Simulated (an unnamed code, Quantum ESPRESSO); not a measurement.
# Screening and band shifts of 1T-PbSe2, 1 layer, part 4 of 5

Wanted: polarisability and gap of 1T-PbSe2, 1 layer against a perpendicular field.

Quantum ESPRESSO 7.5; plane-wave DFT, PBE, GBRV ultrasoft pseudopotentials; geometry and cross-check by the unnamed code with PAW datasets.

So far. Step 6 (Self-consistent run: field 0.1 V/Å): The dipole goes from -0.0000 to 0.0420 e Å, 0.4203 e Å per V/Å. Step 7 (Potential by pp.x): The slope in the vacuum is 0.100 eV/Å for an applied 0.10 V/Å, as it should be.

## (8) Self-consistent run: field 0.2 V/Å

Contents of f2.in:

```
&control
  prefix = 'f2'
  outdir = './out'
  pseudo_dir = './pseudo'
  calculation = 'scf'
  tprnfor = .true.
  tefield = .true.
  dipfield = .true.
/
&system
  ibrav = 0
  nat = 3
  ntyp = 2
  ecutwfc = 40
  ecutrho = 200
  occupations = 'smearing'
  smearing = 'fd'
  degauss = 0.004
  edir = 3
  emaxpos = 0.97
  eopreg = 0.04
  eamp = 0.00388938
/
&electrons
  conv_thr = 1e-09
  mixing_beta = 0.4
  electron_maxstep = 120
  mixing_mode = 'plain'
  startingpot = 'file'
/
ATOMIC_SPECIES
  Se  78.9710  se_pbe_v1.uspp.F.UPF
  Pb  207.2000  pb_pbe_v1.uspp.F.UPF
CELL_PARAMETERS angstrom
  3.99919591067177 0.00000000000000 -0.00000000000000
  -1.99959795533588 3.46340525335259 0.00000000000000
  -0.00000000000000 0.00000000000000 19.85750205020000
ATOMIC_POSITIONS crystal
  Se  0.666666666667 0.333333333333 0.415587110334
  Pb  -0.000000000000 -0.000000000000 0.499999992388
  Se  0.333333333333 0.666666666667 0.584412897278
K_POINTS automatic
  12 12 1 0 0 0
```

On the command line:

```console
cp -r out/f0.save out/f2.save
OMP_NUM_THREADS=1 mpirun -n 4 pw.x -nk 4 -in f2.in > f2.out
```

The log of the run:

```text
[banner, memory and clock lines left out]
Program PWSCF v.7.5 starts
[...]
number of electrons       =        26.00
     number of Kohn-Sham states=           17
     kinetic-energy cutoff     =      40.0000  Ry
     charge density cutoff     =     200.0000  Ry
[...]
number of k points=    74  Fermi-Dirac smearing, width (Ry)=  0.0040
[...]
Dense  grid:    88405 G-vectors     FFT dimensions: (  36,  36, 180)
[...]
The initial density is read from file :
[...]
negative rho (up, down):  1.823E-02 0.000E+00
[...]
Starting wfcs are   17 randomized atomic wfcs
[...]
negative rho (up, down):  1.820E-02 0.000E+00
[...]
estimated scf accuracy    <       0.08867097 Ry
[...]
negative rho (up, down):  1.819E-02 0.000E+00
[...]
estimated scf accuracy    <       1.70881864 Ry
[...]
negative rho (up, down):  1.817E-02 0.000E+00
[...]
estimated scf accuracy    <       0.00046108 Ry
[...]
negative rho (up, down):  1.818E-02 0.000E+00
[...]
estimated scf accuracy    <       0.00004552 Ry
[...]
negative rho (up, down):  1.819E-02 0.000E+00
[...]
estimated scf accuracy    <       0.00001613 Ry
[...]
negative rho (up, down):  1.819E-02 0.000E+00
[...]
estimated scf accuracy    <       0.00000140 Ry
[...]
negative rho (up, down):  1.821E-02 0.000E+00
[...]
estimated scf accuracy    <       0.00000042 Ry
[...]
negative rho (up, down):  1.822E-02 0.000E+00
[...]
estimated scf accuracy    <       0.00000002 Ry
[...]
negative rho (up, down):  1.822E-02 0.000E+00
[...]
estimated scf accuracy    <          2.7E-09 Ry
[...]
negative rho (up, down):  1.822E-02 0.000E+00
[...]
Computed dipole along edir(3) :
        Dipole                0.1588 Ry au,          0.4036 Debye
        Dipole field          0.0011 Ry au,
        E field amplitude [Ha a.u.]:  3.8894E-03
        Potential amp.        0.2028 Ry
        Total length         36.0242 bohr
[...]
the Fermi energy is    -2.1530 ev
!    total energy              =    -251.36458948 Ry
     estimated scf accuracy    <          2.8E-10 Ry
     smearing contrib. (-TS)   =      -0.00063944 Ry
     internal energy E=F+TS    =    -251.36395004 Ry
[...]
one-electron contribution =    -691.26364573 Ry
     hartree contribution      =     352.72859322 Ry
     xc contribution           =    -122.70743722 Ry
     ewald contribution        =     209.87960407 Ry
     electric field correction =      -0.00106438 Ry
     convergence has been achieved in  10 iterations
     negative rho (up, down):  1.822E-02 0.000E+00
[...]
Total force =     0.002289     Total SCF correction =     0.000032
[...]
```

Numbers from this step:

| Quantity | Value |
| --- | --- |
| free energy | -3419.9895 eV |
| energy at zero smearing | -3419.9851 eV |
| Fermi energy | -2.153 eV |
| dipole along the normal | 0.08403 e·Å |
| valence top, on the run's zero | -2.251 eV |
| conduction bottom, on the run's zero | -2.133 eV |
| gap by band count | 0.1186 eV |

The dipole goes from -0.0000 to 0.0840 e Å, 0.4201 e Å per V/Å.

## (9) Electrostatic potential

Contents of f2.pot.in:

```
&inputpp
  prefix = 'f2'
  outdir = './out'
  filplot = 'f2.pot.dat'
  plot_num = 11
/
```

On the command line:

```console
OMP_NUM_THREADS=1 mpirun -n 4 pp.x -in f2.pot.in > f2.pot.out
```

Read from the output:

| Item | Value |
| --- | --- |
| slope of the potential above | 0.2000 eV/Å |
| upper vacuum line continued to the top atoms, over the valence top | 5.817 eV |
| slope of the potential below | 0.2000 eV/Å |
| lower vacuum line continued to the bottom atoms, over the valence top | 6.244 eV |

The slope in the vacuum is 0.200 eV/Å for an applied 0.20 V/Å, as it should be.

## (10) Bands along a path: field 0.2 V/Å

Contents of f2.bands.in:

```
&control
  prefix = 'f2.bands'
  outdir = './out'
  pseudo_dir = './pseudo'
  calculation = 'bands'
  tefield = .true.
  dipfield = .true.
/
&system
  ibrav = 0
  nat = 3
  ntyp = 2
  ecutwfc = 40
  ecutrho = 200
  occupations = 'smearing'
  smearing = 'fd'
  degauss = 0.004
  edir = 3
  emaxpos = 0.97
  eopreg = 0.04
  eamp = 0.00388938
  nbnd = 19
/
&electrons
  conv_thr = 1e-07
  mixing_beta = 0.4
  electron_maxstep = 120
  mixing_mode = 'local-TF'
/
ATOMIC_SPECIES
  Se  78.9710  se_pbe_v1.uspp.F.UPF
  Pb  207.2000  pb_pbe_v1.uspp.F.UPF
CELL_PARAMETERS angstrom
  3.99919591067177 0.00000000000000 -0.00000000000000
  -1.99959795533588 3.46340525335259 0.00000000000000
  -0.00000000000000 0.00000000000000 19.85750205020000
ATOMIC_POSITIONS crystal
  Se  0.666666666667 0.333333333333 0.415587110334
  Pb  -0.000000000000 -0.000000000000 0.499999992388
  Se  0.333333333333 0.666666666667 0.584412897278
K_POINTS crystal_b
4
  0.0000000000 0.0000000000 0.0000000000 14
  0.5000000000 0.0000000000 0.0000000000 14
  0.3333333333 0.3333333333 0.0000000000 14
  0.0000000000 0.0000000000 0.0000000000 1
```

On the command line:

```console
cp -r out/f2.save out/f2.bands.save
cp out/f2.xml out/f2.bands.xml
OMP_NUM_THREADS=1 mpirun -n 4 pw.x -nk 4 -in f2.bands.in > f2.bands.out
```

The log of the run:

```text
[banner, memory and clock lines left out]
Program PWSCF v.7.5 starts
[citation notice left out]

[...]
bravais-lattice index     =            0
     lattice parameter (alat)  =       7.5574  a.u.
     unit-cell volume          =    1856.0822 (a.u.)^3
     number of atoms/cell      =            3
     number of atomic types    =            2
     number of electrons       =        26.00
     number of Kohn-Sham states=           19
     kinetic-energy cutoff     =      40.0000  Ry
     charge density cutoff     =     200.0000  Ry
     Exchange-correlation= SLA  PW   PBE  PBE
                           (   1   4   3   4   0   0   0)

[...]
PseudoPot. # 1 for Se read from file:
     ./pseudo/se_pbe_v1.uspp.F.UPF
     Pseudo is Ultrasoft + core correction, Zval =  6.0
     Generated by new atomic code, or converted to UPF format
     Using radial grid of  877 points,  6 beta functions with:
                l(1) =   0
                l(2) =   0
                l(3) =   1
                l(4) =   1
                l(5) =   2
                l(6) =   2
     Q(r) pseudized with  8 coefficients,  rinner =    1.300   1.300   1.300
                                                       1.300   1.300

     PseudoPot. # 2 for Pb read from file:
     ./pseudo/pb_pbe_v1.uspp.F.UPF
     Pseudo is Ultrasoft + core correction, Zval = 14.0
     Generated by new atomic code, or converted to UPF format
     Using radial grid of  899 points,  6 beta functions with:
                l(1) =   0
                l(2) =   0
                l(3) =   1
                l(4) =   1
                l(5) =   2
                l(6) =   2
     Q(r) pseudized with  6 coefficients,  rinner =    1.000   1.000   1.000
                                                       1.000   1.000

     atomic species   valence    mass     pseudopotential
     Se                6.00    78.97100     Se( 1.00)
     Pb               14.00   207.20000     Pb( 1.00)

     No symmetry found

[...]
number of k points=    43  Fermi-Dirac smearing, width (Ry)=  0.0040
[...]
Dense  grid:    88405 G-vectors     FFT dimensions: (  36,  36, 180)

     Smooth grid:    63631 G-vectors     FFT dimensions: (  32,  32, 160)

     Check: negative core charge=   -0.000003

     The potential is recalculated from file :
     ./out/f2.bands.save/charge-density

     negative rho (up, down):  1.822E-02 0.000E+00

     Adding external electric field

     Computed dipole along edir(3) :
        Dipole                0.1588 Ry au,          0.4036 Debye
        Dipole field          0.0011 Ry au,

        E field amplitude [Ha a.u.]:  3.8894E-03
        Potential amp.        0.2028 Ry
        Total length         36.0242 bohr

     Starting wfcs are   17 randomized atomic wfcs +    2 random wfcs

     Band Structure Calculation
     Davidson diagonalization with overlap

     ethr =  3.85E-10,  avg # of iterations = 91.3

     End of band structure calculation

          k = 0.0000 0.0000 0.0000 (  8001 PWs)   bands (ev):

   -18.6585 -18.6585 -18.6106 -18.5824 -18.5824 -15.3727 -14.1724  -8.7737
    -3.3316  -2.7383  -2.7383  -2.2655  -2.2655  -1.6407   0.7210   2.3466
     2.3466   2.6397   3.5813

          k = 0.0357 0.0206 0.0000 (  7965 PWs)   bands (ev):

   -18.6599 -18.6576 -18.6099 -18.5833 -18.5824 -15.3617 -14.1637  -8.7806
    -3.3264  -2.8610  -2.7690  -2.3350  -2.2609  -1.5530   0.8064   2.2838
     2.3710   2.6695   3.5971

[...]
```

Numbers from this step:

```
gap by band count : 0.1184 eV
```

Band numbers count within the set of bands kept for display. Electronic bands along the path, in eV, zero at the highest filled level of the SCF mesh; v1 is the highest filled band, c1 the lowest empty one:

```csv
point,v4,v3,v2,v1,c1,c2,c3,c4
Γ,-0.49,-0.49,-0.01,-0.01,0.61,2.97,4.60,4.60
halfway,-1.64,-1.32,-0.76,-0.09,0.94,3.82,5.20,5.28
M,-2.08,-1.89,-0.63,-0.26,0.12,3.89,5.21,5.45
halfway,-2.60,-2.25,-0.71,-0.61,0.68,4.65,5.01,5.54
K,-3.11,-2.80,-0.73,-0.72,0.86,4.91,4.91,6.21
halfway,-2.39,-1.31,-0.76,-0.44,1.14,4.53,4.66,5.34
Γ,-0.49,-0.49,-0.01,-0.01,0.61,2.97,4.60,4.60
```

An edge by band count lies at the Fermi level or within reach of the smearing, so that band is partly filled.

Upper empty bands that drop with the field can be states of the vacuum, held by the sawtooth; they depend on the cell's width.

Along this path the valence top lies between Γ and M and the conduction bottom at M.

## (11) Ground state: field 0.3 V/Å

f3.in is the input of step 8 with these lines changed:

```diff
@@ -1,3 +1,3 @@
 &control
-  prefix = 'f2'
+  prefix = 'f3'
   outdir = './out'
@@ -21,3 +21,3 @@
   eopreg = 0.04
-  eamp = 0.00388938
+  eamp = 0.00583407
 /
```

On the command line:

```console
cp -r out/f0.save out/f3.save
OMP_NUM_THREADS=1 mpirun -n 4 pw.x -nk 4 -in f3.in > f3.out
```

The log of the run:

```text
[banner, memory and clock lines left out]
Program PWSCF v.7.5 starts
[...]
number of electrons       =        26.00
     number of Kohn-Sham states=           17
     kinetic-energy cutoff     =      40.0000  Ry
     charge density cutoff     =     200.0000  Ry
[...]
number of k points=    74  Fermi-Dirac smearing, width (Ry)=  0.0040
[...]
Dense  grid:    88405 G-vectors     FFT dimensions: (  36,  36, 180)
[...]
The initial density is read from file :
[...]
negative rho (up, down):  1.823E-02 0.000E+00
[...]
Starting wfcs are   17 randomized atomic wfcs
[...]
negative rho (up, down):  1.819E-02 0.000E+00
[...]
estimated scf accuracy    <       0.20155417 Ry
[...]
negative rho (up, down):  1.819E-02 0.000E+00
[...]
estimated scf accuracy    <       3.62004503 Ry
[...]
negative rho (up, down):  1.816E-02 0.000E+00
[...]
estimated scf accuracy    <       0.00278425 Ry
[...]
negative rho (up, down):  1.817E-02 0.000E+00
[...]
estimated scf accuracy    <       0.00027508 Ry
[...]
negative rho (up, down):  1.818E-02 0.000E+00
[...]
estimated scf accuracy    <       0.00009156 Ry
[...]
negative rho (up, down):  1.819E-02 0.000E+00
[...]
estimated scf accuracy    <       0.00000445 Ry
[...]
negative rho (up, down):  1.821E-02 0.000E+00
[...]
estimated scf accuracy    <       0.00000078 Ry
[...]
negative rho (up, down):  1.821E-02 0.000E+00
[...]
estimated scf accuracy    <       0.00000005 Ry
[...]
negative rho (up, down):  1.822E-02 0.000E+00
[...]
estimated scf accuracy    <       0.00000001 Ry
[...]
negative rho (up, down):  1.822E-02 0.000E+00
[...]
estimated scf accuracy    <          1.8E-09 Ry
[...]
negative rho (up, down):  1.822E-02 0.000E+00
[...]
Computed dipole along edir(3) :
        Dipole                0.2383 Ry au,          0.6056 Debye
        Dipole field          0.0016 Ry au,
        E field amplitude [Ha a.u.]:  5.8341E-03
        Potential amp.        0.3041 Ry
        Total length         36.0242 bohr
[...]
the Fermi energy is    -2.1410 ev
!    total energy              =    -251.36536151 Ry
     estimated scf accuracy    <          2.2E-10 Ry
     smearing contrib. (-TS)   =      -0.00063970 Ry
     internal energy E=F+TS    =    -251.36472181 Ry
[...]
one-electron contribution =    -691.25913705 Ry
     hartree contribution      =     352.72446952 Ry
     xc contribution           =    -122.70726246 Ry
     ewald contribution        =     209.87960407 Ry
     electric field correction =      -0.00239589 Ry
     convergence has been achieved in  11 iterations
     negative rho (up, down):  1.822E-02 0.000E+00
[...]
Total force =     0.003437     Total SCF correction =     0.000098
[...]
```

This step gave:

* free energy: -3420.0000 eV
* energy at zero smearing: -3419.9956 eV
* Fermi energy: -2.141 eV
* dipole along the normal: 0.1261 e·Å
* valence top, on the run's zero: -2.239 eV
* conduction bottom, on the run's zero: -2.121 eV
* gap by band count: 0.1185 eV

The dipole goes from -0.0000 to 0.1261 e Å, 0.4203 e Å per V/Å.

## (12) Potential by pp.x

Contents of f3.pot.in:

```
&inputpp
  prefix = 'f3'
  outdir = './out'
  filplot = 'f3.pot.dat'
  plot_num = 11
/
```

On the command line:

```console
OMP_NUM_THREADS=1 mpirun -n 4 pp.x -in f3.pot.in > f3.pot.out
```

Numbers from this step:

```
slope of the potential above                                          : 0.3000 eV/Å
upper vacuum line continued to the top atoms, over the valence top    : 5.713 eV
slope of the potential below                                          : 0.3000 eV/Å
lower vacuum line continued to the bottom atoms, over the valence top : 6.355 eV
```

The slope in the vacuum is 0.300 eV/Å for an applied 0.30 V/Å, as it should be.

Each curve counts from the valence top of its own run.

The potential energy (potential at 0 V/Å) oscillates, so the rows of the table below give means over windows of 1 Å about each position, cut where the curve ends. Its maxima inside the range that stand out by 2 % of the span (Å: eV): 9.0: -2.75, 10.8: -2.75. Its minima: 8.3: -9.16, 9.9: -11.0, 11.6: -9.16.

The runs together. Potential energy against z; means over each step:

```csv
z (Å),potential at 0 V/Å (eV),potential at 0.1 V/Å (eV),potential at 0.2 V/Å (eV),potential at 0.3 V/Å (eV)
0,6.03,5.41,4.79,4.18
1,6.03,5.41,4.79,4.18
2,6.03,5.51,4.99,4.48
3,6.03,5.61,5.19,4.78
4,6.03,5.71,5.39,5.08
5,6.02,5.81,5.59,5.37
6,5.96,5.84,5.72,5.60
7,4.71,4.67,4.63,4.58
8,-5.35,-5.36,-5.37,-5.37
9,-4.75,-4.76,-4.76,-4.76
10,-9.39,-9.39,-9.39,-9.39
11,-4.99,-4.99,-4.98,-4.98
12,-3.75,-3.75,-3.73,-3.73
13,5.15,5.20,5.25,5.31
14,5.98,6.12,6.25,6.39
15,6.03,6.26,6.49,6.73
16,6.03,6.36,6.70,7.03
17,6.03,6.46,6.90,7.33
18,6.03,6.56,7.10,7.63
19,6.03,6.61,7.18,7.76
```

## (13) Band structure: field 0.3 V/Å

f3.bands.in is the input of step 10 with these lines changed:

```diff
@@ -1,3 +1,3 @@
 &control
-  prefix = 'f2.bands'
+  prefix = 'f3.bands'
   outdir = './out'
@@ -20,3 +20,3 @@
   eopreg = 0.04
-  eamp = 0.00388938
+  eamp = 0.00583407
   nbnd = 19
```

On the command line:

```console
cp -r out/f3.save out/f3.bands.save
cp out/f3.xml out/f3.bands.xml
OMP_NUM_THREADS=1 mpirun -n 4 pw.x -nk 4 -in f3.bands.in > f3.bands.out
```

The log of the run:

```text
[banner, memory and clock lines left out]
Program PWSCF v.7.5 starts
[citation notice left out]

[...]
bravais-lattice index     =            0
     lattice parameter (alat)  =       7.5574  a.u.
     unit-cell volume          =    1856.0822 (a.u.)^3
     number of atoms/cell      =            3
     number of atomic types    =            2
     number of electrons       =        26.00
     number of Kohn-Sham states=           19
     kinetic-energy cutoff     =      40.0000  Ry
     charge density cutoff     =     200.0000  Ry
     Exchange-correlation= SLA  PW   PBE  PBE
                           (   1   4   3   4   0   0   0)

[...]
PseudoPot. # 1 for Se read from file:
     ./pseudo/se_pbe_v1.uspp.F.UPF
     Pseudo is Ultrasoft + core correction, Zval =  6.0
     Generated by new atomic code, or converted to UPF format
     Using radial grid of  877 points,  6 beta functions with:
                l(1) =   0
                l(2) =   0
                l(3) =   1
                l(4) =   1
                l(5) =   2
                l(6) =   2
     Q(r) pseudized with  8 coefficients,  rinner =    1.300   1.300   1.300
                                                       1.300   1.300

     PseudoPot. # 2 for Pb read from file:
     ./pseudo/pb_pbe_v1.uspp.F.UPF
     Pseudo is Ultrasoft + core correction, Zval = 14.0
     Generated by new atomic code, or converted to UPF format
     Using radial grid of  899 points,  6 beta functions with:
                l(1) =   0
                l(2) =   0
                l(3) =   1
                l(4) =   1
                l(5) =   2
                l(6) =   2
     Q(r) pseudized with  6 coefficients,  rinner =    1.000   1.000   1.000
                                                       1.000   1.000

     atomic species   valence    mass     pseudopotential
     Se                6.00    78.97100     Se( 1.00)
     Pb               14.00   207.20000     Pb( 1.00)

     No symmetry found

[...]
number of k points=    43  Fermi-Dirac smearing, width (Ry)=  0.0040
[...]
Dense  grid:    88405 G-vectors     FFT dimensions: (  36,  36, 180)

     Smooth grid:    63631 G-vectors     FFT dimensions: (  32,  32, 160)

     Check: negative core charge=   -0.000003

     The potential is recalculated from file :
     ./out/f3.bands.save/charge-density

     negative rho (up, down):  1.822E-02 0.000E+00

     Adding external electric field

     Computed dipole along edir(3) :
        Dipole                0.2383 Ry au,          0.6056 Debye
        Dipole field          0.0016 Ry au,

        E field amplitude [Ha a.u.]:  5.8341E-03
        Potential amp.        0.3041 Ry
        Total length         36.0242 bohr

     Starting wfcs are   17 randomized atomic wfcs +    2 random wfcs

     Band Structure Calculation
     Davidson diagonalization with overlap

     ethr =  3.85E-10,  avg # of iterations = 82.9

     End of band structure calculation

          k = 0.0000 0.0000 0.0000 (  8001 PWs)   bands (ev):

   -18.6465 -18.6465 -18.5986 -18.5704 -18.5704 -15.3608 -14.1604  -8.7617
    -3.3206  -2.7266  -2.7266  -2.2534  -2.2534  -1.6289   0.7323   2.2894
     2.3585   2.3585   3.3703

          k = 0.0357 0.0206 0.0000 (  7965 PWs)   bands (ev):

   -18.6479 -18.6456 -18.5979 -18.5713 -18.5704 -15.3499 -14.1518  -8.7687
    -3.3155  -2.8491  -2.7573  -2.3228  -2.2488  -1.5412   0.8178   2.2484
     2.3642   2.3829   3.3952

[...]
```

Numbers from this step:

* gap by band count: 0.1183 eV

Band numbers count within the set of bands kept for display. The electronic bands at the labelled points (eV, zero at the highest filled level of the SCF mesh; v1 is the highest filled band, c1 the lowest empty one):

```csv
point,v4,v3,v2,v1,c1,c2,c3,c4
Γ,-0.49,-0.49,-0.01,-0.01,0.61,2.97,4.53,4.60
halfway,-1.64,-1.32,-0.76,-0.09,0.94,3.81,5.14,5.28
M,-2.08,-1.89,-0.63,-0.26,0.12,3.89,5.20,5.45
halfway,-2.60,-2.25,-0.71,-0.61,0.68,4.65,5.01,5.54
K,-3.11,-2.80,-0.74,-0.71,0.86,4.90,4.91,6.21
halfway,-2.39,-1.31,-0.76,-0.44,1.14,4.52,4.66,5.33
Γ,-0.49,-0.49,-0.01,-0.01,0.61,2.97,4.53,4.60
```

An edge by band count lies at the Fermi level or within reach of the smearing, so that band is partly filled.

Upper empty bands that drop with the field can be states of the vacuum, held by the sawtooth; they depend on the cell's width.

Along this path the valence top lies between Γ and M and the conduction bottom at M.

(Continued in part 5 of 5.)

[Logs are printed without paths, hosts, clocks, repeated set-up lines and the standing remarks that a program may print on its own settings, such as how far it seeks lower states.]

[Hosts, paths, dates, database ids (printed as entryN), source tags and the programs' standing remarks are cut or masked in the printed files.]

[Maps of the electrostatic potential energy from the unnamed code leave out the sawtooth potential of an applied field or a dipole correction, so their vacuum need not be flat; planar profiles and work functions include it.]
